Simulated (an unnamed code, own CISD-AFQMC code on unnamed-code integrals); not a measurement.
CH4NS, SMILES `C[N+]S` (lower singlet; C–N–S–H torsion 0°) (charge 1, multiplicity 1). This singlet lies 1.15 eV below the relaxed triplet at the level frozen-core CCSD(T)/cc-pVTZ // B3LYP-D3(BJ)/def2-TZVP (unnamed code).

Cartesian coordinates (Å):
```xyz
7

C     -0.7320    -0.2085    -0.1038
N      0.2223     0.6809     0.4534
S      1.6937     0.8345     0.0754
H     -1.5755     0.4148    -0.4357
H     -0.3579    -0.8560    -0.8985
H     -1.1481    -0.7801     0.7389
H      1.8975    -0.0854    -0.9363
```
Charge +1, spin multiplicity 1.

Frozen-core correlation energies in cc-pVDZ at a geometry from B3LYP-D3(BJ)/def2-TZVP, on an HF energy of -491.82744 Ha (<S^2> = 0.00, restricted and unstable towards unrestricted orbitals). Wave-function levels are from the unnamed code, the walk from an own CISD-AFQMC code on the unnamed code integrals (time step 0.005/Ha, trial state from CCSD amplitudes, largest double 0.11).

```json
[
 {"level": "MP2", "correlation energy (mHa)": "-434.7"},
 {"level": "CCSD", "correlation energy (mHa)": "-473.0"},
 {"level": "CCSD(T)", "correlation energy (mHa)": "-491.0"}
]
```

What correlation energy does phaseless AFQMC give, and where does it lie among these levels?

-492.5 ± 0.4 mHa (one standard error). AFQMC minus each level: MP2 -57.8 mHa, CCSD -19.5 mHa, CCSD(T) -1.4 mHa.
